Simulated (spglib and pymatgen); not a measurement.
Simulated powder pattern, Cu Kα, λ = 1.54184 Å (kinematic, ideal powder, no thermal factors, no anomalous dispersion; the 14 strongest lines at most, above 1 %, up to 2θ = 90°):

```tsv
2θ (°)	I/Imax (%)
23.69	11
33.75	100
41.65	3.4
48.47	18
54.64	4.7
60.36	36
70.97	11
76.01	2.4
80.94	15
85.80	1.5
```

### Question
Pick the candidate that matches the pattern.
(A) LaZn, Pm-3m (No. 221), a = b = c = 3.7562 Å, α = β = γ = 90.00°
(B) ZnS, P3m1 (No. 156), a = b = 3.8063 Å, c = 24.9110 Å, α = β = 90.00°, γ = 120.00°
(C) LaZn2, Imma (No. 74), a = 4.6700 Å, b = 7.5969 Å, c = 7.4820 Å, α = β = γ = 90.00°
(D) ZnS, P6₃mc (No. 186), a = b = 3.8089 Å, c = 12.4526 Å, α = β = 90.00°, γ = 120.00°

### Answer
A, LaZn, Pm-3m (No. 221), a = b = c = 3.7562 Å, α = β = γ = 90.00°

Other candidates: LaZn2, DFT-relaxed, Materials Project mp-567258; ZnS, DFT-relaxed, Materials Project mp-556005; ZnS, DFT-relaxed, Materials Project mp-10281.

The structure is the DFT-relaxed one (GGA, GGA+U or r2SCAN) of Materials Project entry mp-2615. Analysis: spglib and pymatgen, 0.01 Å.
